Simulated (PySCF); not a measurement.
Gas-phase reaction: SiCl4 + Si2H5 ⇌ 2 SiHCl2 + SiH3

Energies from PySCF, thermal terms from the rigid-rotor harmonic-oscillator model, ideal gas at 1 bar. † marks an energy on the PBE0/def2-TZVP geometry and frequencies; other levels use their own. CCSD(T) freezes the core. Open shells (unrestricted): Si2H5 (multiplicity 2), SiHCl2 (multiplicity 2), SiH3 (multiplicity 2); the rest are closed-shell singlets. Si2H5, SiHCl2: computed as isolated molecules; such fragments, hydroxides, amides, oligomers or adducts are transient or little studied in the gas. CCSD(T) isn't extrapolated to the basis-set limit; its ΔH°(298 K) is 323.4 kJ in def2-SVP and 328.5 kJ in def2-TZVPP. The harmonic model lacks anharmonicity and excited electronic states, which grow with temperature; levels with a mode under 35 cm⁻¹ are left out. Internal rotation in Si2H5 is treated as a harmonic vibration of one conformer, which makes the entropy rough.

```json
[
 {"level": "BLYP/def2-TZVP†", "ΔE electronic, kJ": "280", "ΔH°(298 K), kJ": "272", "ΔS°(298 K), J/K": "186", "ΔG°(1600 K), kJ": "-6"},
 {"level": "CCSD(T)/def2-SVP†", "ΔE electronic, kJ": "331", "ΔH°(298 K), kJ": "323", "ΔS°(298 K), J/K": "186", "ΔG°(1600 K), kJ": "45"},
 {"level": "CCSD(T)/def2-TZVPP†", "ΔE electronic, kJ": "336", "ΔH°(298 K), kJ": "328", "ΔS°(298 K), J/K": "186", "ΔG°(1600 K), kJ": "50"},
 {"level": "HF/def2-TZVP†", "ΔE electronic, kJ": "239", "ΔH°(298 K), kJ": "231", "ΔS°(298 K), J/K": "186", "ΔG°(1600 K), kJ": "-47"},
 {"level": "PBE/def2-SVP", "ΔE electronic, kJ": "317", "ΔH°(298 K), kJ": "309", "ΔS°(298 K), J/K": "185", "ΔG°(1600 K), kJ": "32"},
 {"level": "PBE/def2-TZVP†", "ΔE electronic, kJ": "307", "ΔH°(298 K), kJ": "300", "ΔS°(298 K), J/K": "186", "ΔG°(1600 K), kJ": "21"},
 {"level": "ωB97M-V/def2-TZVP†", "ΔE electronic, kJ": "345", "ΔH°(298 K), kJ": "338", "ΔS°(298 K), J/K": "186", "ΔG°(1600 K), kJ": "59"}
]
```
ΔH° is lowest at HF/def2-TZVP† and highest at ωB97M-V/def2-TZVP†. No reference value is set beside these.
